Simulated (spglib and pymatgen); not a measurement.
Space group R-3, hexagonal axes (No. 148); a = 9.163 Å, b = 9.163 Å, c = 11.491 Å, α = 90.00°, β = 90.00°, γ = 120.00°

```tsv
atom	site	symmetry	x	y	z
Nd	3a	-3.	0.0000	0.0000	0.0000
Mo	18f	1	0.1584	0.1746	0.4037
S	6c	3.	0.0000	0.0000	0.2431
S	18f	1	0.0430	0.3345	0.0828
```

Expand the sites to the full conventional cell.

45 atoms, in fractional coordinates:

```tsv
atom	x	y	z
Nd	0.0000	0.0000	0.0000
Nd	0.3333	0.6667	0.6667
Nd	0.6667	0.3333	0.3333
Mo	0.0162	0.8416	0.4037
Mo	0.1584	0.1746	0.4037
Mo	0.1587	0.6505	0.0704
Mo	0.1746	0.0162	0.5963
Mo	0.1749	0.4921	0.2630
Mo	0.3171	0.8251	0.2630
Mo	0.3495	0.5083	0.0704
Mo	0.4917	0.8413	0.0704
Mo	0.4921	0.3171	0.7370
Mo	0.5079	0.6829	0.2630
Mo	0.5083	0.1587	0.9296
Mo	0.6505	0.4917	0.9296
Mo	0.6829	0.1749	0.7370
Mo	0.8251	0.5079	0.7370
Mo	0.8254	0.9838	0.4037
Mo	0.8413	0.3495	0.9296
Mo	0.8416	0.8254	0.5963
Mo	0.9838	0.1584	0.5963
S	0.0000	0.0000	0.2431
S	0.0000	0.0000	0.7569
S	0.3333	0.6667	0.4236
S	0.3333	0.6667	0.9098
S	0.6667	0.3333	0.0902
S	0.6667	0.3333	0.5764
S	0.0012	0.6248	0.2505
S	0.0418	0.7097	0.5839
S	0.0430	0.3345	0.0828
S	0.2903	0.3322	0.5839
S	0.2915	0.9570	0.0828
S	0.3322	0.0418	0.4161
S	0.3345	0.2915	0.9172
S	0.3752	0.3763	0.2505
S	0.3763	0.0012	0.7495
S	0.6237	0.9988	0.2505
S	0.6248	0.6237	0.7495
S	0.6655	0.7085	0.0828
S	0.6678	0.9582	0.5839
S	0.7085	0.0430	0.9172
S	0.7097	0.6678	0.4161
S	0.9570	0.6655	0.9172
S	0.9582	0.2903	0.4161
S	0.9988	0.3752	0.7495
```

Structure: Materials Project mp-1103989, relaxed with DFT. By spglib and pymatgen, symprec 0.01 Å.
